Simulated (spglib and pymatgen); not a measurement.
Ca₆Pb₂SeN: one structure

Space group Fm-3m (No. 225); a = b = c = 10.407 Å, α = β = γ = 90.00°

| atom | site | symmetry | x | y | z |
|---|---|---|---|---|---|
| Ca | 24e | 4m.m | 0.0000 | 0.0000 | 0.2692 |
| Pb | 8c | -43m | 0.2500 | 0.2500 | 0.2500 |
| Se | 4a | m-3m | 0.0000 | 0.0000 | 0.0000 |
| N | 4b | m-3m | 0.5000 | 0.5000 | 0.5000 |

Task: List the strongest reflections for Cu Kα radiation (λ = 1.54184 Å).

Result: Simulated powder pattern, Cu Kα, λ = 1.54184 Å (kinematic, ideal powder, no thermal factors, no anomalous dispersion; the 30 strongest lines at most, above 1 %, up to 2θ = 90°):

```csv
2θ (°),I/Imax (%),hkl
14.74,1.3,(111)
17.04,29,(200)
24.19,100,(220)
28.44,4.3,(311)
29.74,72,(222)
34.47,64,(400)
37.67,4.8,(331)
38.69,20,(420)
42.56,45,(422)
45.28,1.7,(333)
49.55,44,(440)
52.78,11,(442)+(600)
55.87,23,(620)
58.86,29,(622)
61.75,14,(444)
64.57,4.4,(640)
67.33,26,(642)
69.36,2.5,(731)+(553)
72.68,6.5,(800)
74.65,1.6,(733)
75.30,7.3,(820)+(644)
77.89,12,(822)+(660)
80.45,11,(662)
82.99,18,(840)
85.52,6.5,(842)
88.04,7.3,(664)
```

Coordinates from mp-989582 of the Materials Project (computed, not measured). Worked out with spglib and pymatgen to 0.01 Å.
